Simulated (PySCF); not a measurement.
Gas-phase reaction: 2 SiHCl₃ + Si₂H₆ = 3 SiH₂Cl₂ + SiH₂

Energies from PySCF, thermal terms from the rigid-rotor harmonic-oscillator model, ideal gas at 1 bar. † marks an energy on the PBE0/def2-TZVP geometry and frequencies; other levels use their own. CCSD(T) freezes the core. 6-31G* has spherical d functions here. All species are closed-shell singlets. B3LYP is the form with VWN-RPA correlation. CCSD(T) isn't extrapolated to the basis-set limit.

| level | ΔH°(298 K), kJ |
|---|---|
| B3LYP/def2-TZVP† | 215 |
| CCSD(T)/def2-TZVPP† | 227 |
| HF/6-31G* | ? |
| M06-2X/def2-TZVP† | 224 |
| PBE/def2-SVP | 254 |
| PBE0/def2-QZVP† | ? |
| PBE0/def2-TZVP | ? |
| LDA/def2-TZVP† | 283 |
| ωB97M-V/def2-TZVP† | ? |

Problem. Some entries are withheld; supply them.

Solution. 
- HF/6-31G*, ΔH°(298 K), kJ: 186
- PBE0/def2-QZVP†, ΔH°(298 K), kJ: 246
- PBE0/def2-TZVP, ΔH°(298 K), kJ: 248
- ωB97M-V/def2-TZVP†, ΔH°(298 K), kJ: 228
